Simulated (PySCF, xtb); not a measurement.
Be3, SMILES [Be]1[Be][Be]1.

xtb with GFN2-xTB at its own geometry gives an orbital gap of 2.54 eV and a dipole moment of 0.00 D.

Coordinates come from a B3LYP-D3(BJ)/def2-TZVPD optimisation.

Problem. What does PBE/def2-TZVPD run with PySCF give? (The exact figures need the calculation; the answer reports its results.)

Solution. gap 1.10 eV (levels -4.91 and -3.81 eV), dipole 0.00 D.
